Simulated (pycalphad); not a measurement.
Computed with pycalphad from the COST 507 light-alloy database (1999), at 1 atm. The data set is of 1999 and partly superseded. Amounts are mole fractions of atoms.

Give the equilibrium state of Al-67.23Sn (wt.%) at 400 K.


```
T = 400.00 K, P = 101325 Pa, N = 1 mol of atoms
G = -14636 J/mol, H = 2662 J/mol, S = 43.25 J/(mol K)  (SER reference)
chemical potentials (J/mol): Al -11710, Sn -20911
phase             fraction      x(Al)      x(Sn)
FCC_A1              0.6813     1.0000   1.76e-06
BCT_A5              0.3187     0.0022     0.9978
```

Give the equilibrium state of Al-67.23Sn (wt.%) at 600 K.


```
T = 600.00 K, P = 101325 Pa, N = 1 mol of atoms
G = -24970 J/mol, H = 10924 J/mol, S = 59.82 J/(mol K)  (SER reference)
chemical potentials (J/mol): Al -19991, Sn -35647
phase             fraction      x(Al)      x(Sn)
FCC_A1              0.6622     0.9998   0.000209
LIQUID              0.3378     0.0590     0.9410
```

FCC_A1 is fcc; BCT_A5 is bct (Sn).
